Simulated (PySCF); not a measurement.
Gas-phase reaction: CHF₂ + CH₄ = 2 CH₂F + H

Method: PySCF energies (xtb for GFN2) plus ideal-gas RRHO corrections (1 bar). † marks an energy on the PBE0/def2-TZVP geometry and frequencies; other levels use their own. CCSD(T) freezes the core. Open shells (unrestricted): CHF₂ (multiplicity 2), CH₂F (multiplicity 2), H (multiplicity 2); the rest are closed-shell singlets. GFN2 has no spin-polarisation term. B3LYP is the form with VWN-RPA correlation. CHF₂, CH₂F: computed as isolated molecules; such fragments, hydroxides, amides, oligomers or adducts are transient or little studied in the gas. CCSD(T) isn't extrapolated to the basis-set limit; its ΔH°(298 K) is 467.1 kJ in def2-SVP and 470.4 kJ in def2-TZVPP. The harmonic model lacks anharmonicity and excited electronic states, which grow with temperature; levels with a mode under 35 cm⁻¹ are left out.

ΔH° and ΔS° at 298 K: B3LYP/def2-TZVP† 464 kJ, 145 J/K; BLYP/def2-TZVP† 458 kJ, 145 J/K; CCSD(T)/def2-SVP† 467 kJ, 145 J/K; CCSD(T)/def2-TZVPP† 470 kJ, 145 J/K; GFN2-xTB 540 kJ, 149 J/K.

Q: With the heat capacities included, give log10 K (1 bar) at 600, 800, 1200, 1600, 1800 K from B3LYP/def2-TZVP†, BLYP/def2-TZVP†, CCSD(T)/def2-SVP†, CCSD(T)/def2-TZVPP†, GFN2-xTB.

A: 
| T (K) | B3LYP/def2-TZVP† | BLYP/def2-TZVP† | CCSD(T)/def2-SVP† | CCSD(T)/def2-TZVPP† | GFN2-xTB |
|---|---|---|---|---|---|
| 600 | -32.6 | -32.1 | -32.9 | -33.2 | -39.0 |
| 800 | -22.4 | -22.0 | -22.5 | -22.8 | -27.0 |
| 1200 | -12.0 | -11.7 | -12.1 | -12.3 | -15.0 |
| 1600 | -6.8 | -6.6 | -6.9 | -7.0 | -9.0 |
| 1800 | -5.1 | -4.9 | -5.2 | -5.3 | -7.0 |
